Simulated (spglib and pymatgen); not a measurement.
Space group P3m1 (No. 156); a = b = 4.118 Å, c = 6.736 Å, α = β = 90.00°, γ = 120.00°

```tsv
atom	site	symmetry	x	y	z
Y	1a	3m.	0.0000	0.0000	0.9835
Zn	1c	3m.	0.6667	0.3333	0.3773
Cu	1b	3m.	0.3333	0.6667	0.6397
As	1b	3m.	0.3333	0.6667	0.2514
As	1c	3m.	0.6667	0.3333	0.7480
```

The cell is strained by +3 % along [001]; perpendicular directions and fractional coordinates are kept.

Task: What space group results, and how do the sites split?

Result: Trigonal, point group 3m (order 6, from 6), Pearson symbol hP5. Sites in one of the equivalent settings:

Space group P3m1 (No. 156); a = b = 4.1182 Å, c = 6.9381 Å, α = β = 90.00°, γ = 120.00°

| atom | site | symmetry | x | y | z |
|---|---|---|---|---|---|
| Y | 1a | 3m. | 0.0000 | 0.0000 | 0.9835 |
| Zn | 1c | 3m. | 0.6667 | 0.3333 | 0.3773 |
| Cu | 1b | 3m. | 0.3333 | 0.6667 | 0.6397 |
| As | 1b | 3m. | 0.3333 | 0.6667 | 0.2514 |
| As | 1c | 3m. | 0.6667 | 0.3333 | 0.7480 |

Structure: Materials Project mp-1215694, relaxed with DFT. Analysis: spglib and pymatgen, 0.01 Å.
